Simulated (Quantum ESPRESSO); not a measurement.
KBaLiZnF$_{6}$, space group F-43m (No. 216):

```
BaKLiZnF6
1.0
    0.00000     4.10609     4.10609
    4.10609     0.00000     4.10609
    4.10609     4.10609     0.00000
K Ba Li Zn F
1 1 1 1 6
Cartesian
  0.00000   0.00000   0.00000
  4.10609   4.10609   4.10609
  6.15913   6.15913   6.15913
  2.05304   2.05304   2.05304
  0.00230   2.05304   2.05304
  2.05304   4.10379   2.05304
  4.10379   2.05304   2.05304
  2.05304   0.00230   2.05304
  2.05304   2.05304   4.10379
  2.05304   2.05304   0.00230
```
The geometry is a computed Materials Project entry, not a measured one. It is KBaLiZnF6 in F-43m; whether this form has been observed was not checked. Stability against distortions was not tested.

```
site  Wyckoff letter  site symmetry
----  --------------  -------------
K                  a           -43m
Ba                 b           -43m
Li                 c           -43m
Zn                 d           -43m
F                  g            2mm
```

Cores are frozen. Against all-electron runs on small test molecules, this scheme's |Vzz| missed by −6 to +4 % (−29 % in KF) on F.

**Question.** Where does symmetry force the field gradient to vanish or to be axial, and what does PBE PAW (JTH datasets; density from pw.x of a modified build of Quantum ESPRESSO, gradients reconstructed from it by a script) give?

**Answer.** 
```tsv
site	by symmetry	Vzz (a.u.)	η_Q
K	vanishes (cubic site)	0	–
Ba	vanishes (cubic site)	0	–
Li	vanishes (cubic site)	0	–
Zn	vanishes (cubic site)	0	–
F	η is free	0.521	0.58
```
